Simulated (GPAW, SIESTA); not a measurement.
A GPAW input for a self-consistent single point of YCl3 (P1, 8 atoms in the cell) (DFT LDA (Perdew-Wang 92), plane waves, GPAW PAW datasets LDA (gpaw-data 1.0.1)):

```python
from ase import Atoms
from ase.units import GPa
from gpaw import GPAW

atoms = Atoms(['Y', 'Y', 'Cl', 'Cl', 'Cl', 'Cl', 'Cl', 'Cl'],
              cell=[[3.389359, -5.862713, 0.000000],
                    [3.389359, 5.862713, 0.000000],
                    [-2.231382, 0.000000, 6.052750]],
              scaled_positions=[[0.167753, 0.832318, 0.015499],
                                [0.828221, 0.161835, 0.001392],
                                [0.951782, 0.587924, 0.235126],
                                [0.061937, 0.416465, 0.771865],
                                [0.415578, 0.060175, 0.762115],
                                [0.578284, 0.946111, 0.247748],
                                [0.793121, 0.782194, 0.736697],
                                [0.203324, 0.212978, 0.229558]],
              pbc=True)

calc = GPAW(mode={'name': 'pw', 'ecut': 550},
            xc='LDA',
            kpts=(3, 3, 3),
            occupations={'name': 'fermi-dirac', 'width': 0.02},
            nbands=-8,
            convergence={'density': 1e-05, 'energy': 1e-05, 'bands': -6},
            symmetry={'symmorphic': False, 'tolerance': 0.0005},
            maxiter=100,
            txt='-')

atoms.calc = calc

energy = atoms.get_potential_energy()
print('Energy (eV):', round(energy, 6))
forces = atoms.get_forces()
print('Forces (eV/Ang):')
print(forces.round(5))
stress = atoms.get_stress()
print('Stress (GPa, Voigt):', (stress / GPa).round(4))
```

Translate this input to SIESTA.

This is the input that was run; spellings and numerical settings could be chosen otherwise.

```
# files in the folder: Y.psml Cl.psml (PseudoDojo LDA standard)
SystemName  YCl3
SystemLabel siesta

NumberOfAtoms                8
NumberOfSpecies              2
%block ChemicalSpeciesLabel
  1 39 Y
  2 17 Cl
%endblock ChemicalSpeciesLabel
LatticeConstant              6.771939 Ang
%block LatticeVectors
     0.500500521   -0.865736239    0.000000000
     0.500500521    0.865736239    0.000000000
    -0.329504149    0.000000000    0.893798659
%endblock LatticeVectors
AtomicCoordinatesFormat      Fractional
%block AtomicCoordinatesAndAtomicSpecies
     0.167753000    0.832318000    0.015499000  1
     0.828221000    0.161835000    0.001392000  1
     0.951782000    0.587924000    0.235126000  2
     0.061937000    0.416465000    0.771865000  2
     0.415578000    0.060175000    0.762115000  2
     0.578284000    0.946111000    0.247748000  2
     0.793121000    0.782194000    0.736697000  2
     0.203324000    0.212978000    0.229558000  2
%endblock AtomicCoordinatesAndAtomicSpecies

XC.functional                LDA
XC.authors                   PW92
PAO.BasisSize                DZP
PAO.EnergyShift              0.01 Ry
MeshCutoff                   300 Ry
%block kgrid.MonkhorstPack
    3   0   0  0.0
    0   3   0  0.0
    0   0   3  0.0
%endblock kgrid.MonkhorstPack
OccupationFunction           FD
ElectronicTemperature        20.0 meV

MaxSCFIterations             150
SCF.Mixer.Method             Pulay
SCF.Mixer.Weight             0.25
SCF.Mixer.History            6
SCF.DM.Tolerance             1.0E-05
Diag.ParallelOverK           true
WriteForces                  true
Charge.Mulliken              end
```

Basis settings and potentials, where a program has them, do not carry over. This input uses DFT, LDA PW92, numerical atomic orbitals DZP, PseudoDojo LDA standard norm-conserving potentials (rewritten from UPF to PSML). LDA parametrisations can differ slightly between programs.

The starting cell comes from a database of computed structures (which also holds hypothetical and non-ambient phases and stackings), without a prior relaxation at this level. Its atoms were displaced at random from the sites of space group no. 12. For this run, on top of that: lattice scaled by 0.98.
